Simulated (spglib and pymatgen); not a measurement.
Nb5Si3 structure problem

```
Nb5Si3
1.0
   -3.30062     3.30062     5.96356
    3.30062    -3.30062     5.96356
    3.30062     3.30062    -5.96356
Nb Si
10 6
Direct
  0.01755   0.18481   0.50000
  0.98245   0.81519   0.50000
  0.18481   0.68481   0.16726
  0.81519   0.31519   0.83274
  0.68481   0.51755   0.50000
  0.31519   0.48245   0.50000
  0.51755   0.01755   0.83274
  0.48245   0.98245   0.16726
  0.50000   0.50000   0.00000
  0.00000   0.00000   0.00000
  0.12846   0.62846   0.75692
  0.87154   0.37154   0.24308
  0.62846   0.87154   0.50000
  0.37154   0.12846   0.50000
  0.75000   0.75000   0.00000
  0.25000   0.25000   0.00000
```

Problem. Give the reciprocal lattice vectors (with 2π) and the volume of the Brillouin zone.

Solution. rows in 1/Å:
```
0.0000  0.9518  0.5268
0.9518  0.0000  0.5268
0.9518  0.9518  0.0000
```

Zone volume 0.9545 Å⁻³.

Problem. Reduce the Γ-centred 8×8×8 Monkhorst–Pack mesh by symmetry and time reversal: how many points are left?

Solution. 59 of 512.

Problem. Give a standard band path and its points in this reciprocal basis.

Solution. One answer among several that fit: the path of Hinuma et al. (seekpath, lattice type tI2): Γ–X, X–P, P–N, N–Γ, Γ–M, M–S, S_0–Γ, X–R, G–M.

```tsv
point	k1	k2	k3
Γ	0.0000	0.0000	0.0000
X	0.0000	0.0000	0.5000
P	0.2500	0.2500	0.2500
N	0.0000	0.5000	0.0000
M	0.5000	0.5000	-0.5000
S	0.3266	0.6734	-0.3266
S_0	-0.3266	0.3266	0.3266
R	-0.1532	0.1532	0.5000
G	0.5000	0.5000	-0.1532
```

Coordinates from mp-13686 of the Materials Project (computed, not measured). By spglib and pymatgen, symprec 0.01 Å.
